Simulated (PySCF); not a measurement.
C2H4ClFSi2, SMILES F[Si@@H](Cl)C#C[SiH3].

Geometry optimised at PBE-D3(BJ)/def2-SVP. The structure was generated by enumeration; whether it is a known compound was not checked.

Calculation: CAM-B3LYP/def2-TZVP run with PySCF.

The molecule is in vacuum.

Computed frontier levels, gap, dipole moment and polarisability:
```json
{
  "highest_occupied_level": "-9.94 eV",
  "lowest_empty_level": "-0.36 eV",
  "orbital_gap": "9.58 eV",
  "dipole_moment": "0.450 e·Å",
  "quadrupole, principal values (traceless, Buckingham form, about the centre of nuclear charge)": "-6.16, -1.03, 7.19 D·Å",
  "mean_static_polarisability": "84.8 bohr³ (12.56 Å³)",
  "polarisability_principal_values": "63.1, 72.2, 119.0 bohr³"
}
```
